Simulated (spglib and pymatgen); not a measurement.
## Hg2Mo2O7 in P-1

```cif
data_Hg4Mo4O14
_chemical_formula_sum 'Hg4 Mo4 O14'
_space_group_name_H-M_alt 'P-1'
_space_group_IT_number 2
_space_group_name_Hall '-P 1'
_cell_length_a 7.09802
_cell_length_b 7.16122
_cell_length_c 8.17118
_cell_angle_alpha 64.723
_cell_angle_beta 66.399
_cell_angle_gamma 66.882
loop_
_atom_site_label
_atom_site_type_symbol
_atom_site_symmetry_multiplicity
_atom_site_Wyckoff_symbol
_atom_site_fract_x
_atom_site_fract_y
_atom_site_fract_z
_atom_site_occupancy
Hg1 Hg 2 i 0.18120 0.32560 0.36770 1
Hg2 Hg 2 i 0.37290 0.17590 0.62180 1
Mo1 Mo 2 i 0.80900 0.37360 0.13590 1
Mo2 Mo 2 i 0.29980 0.87850 0.12160 1
O1 O 2 i 0.46380 0.00340 0.16310 1
O2 O 2 i 0.76440 0.18580 0.35430 1
O3 O 2 i 0.70460 0.28660 0.00730 1
O4 O 2 i 0.17670 0.75030 0.34780 1
O5 O 2 i 0.02790 0.45560 0.15210 1
O6 O 2 i 0.59550 0.59750 0.16340 1
O7 O 2 i 0.10090 0.10760 0.05510 1
```

How many optical modes are there at Γ, of which symmetry, and which show in IR and Raman spectra?

Point group -1, 22 atoms in the primitive cell, 66 modes. Γ = 33Ag + 33Au. Acoustic: 3Au. IR active: 30Au. Raman active: 33Ag. Silent: none. (Labels as in phonopy's character tables, standard setting.)

Which tensor components does the point group allow?


* **Point group**: -1
* **Centre of inversion**: yes
* **Chiral (Sohncke) group**: no
* **Spontaneous polarisation**: forbidden
* **Dielectric tensor**: 6 independent; non-zero ε11, ε22, ε33, ε23, ε13, ε12
* **Piezoelectric tensor**: all zero
* **Elastic tensor**: 21 independent; non-zero C11, C12, C13, C14, C15, C16, C22, C23, C24, C25, C26, C33, C34, C35, C36, C44, C45, C46, C55, C56, C66

(Cartesian frame: a along x, b in the xy plane; Voigt indices.)

The structure is the DFT-relaxed one (GGA, GGA+U or r2SCAN) of Materials Project entry mp-554533. Analysis: spglib and pymatgen, 0.01 Å.
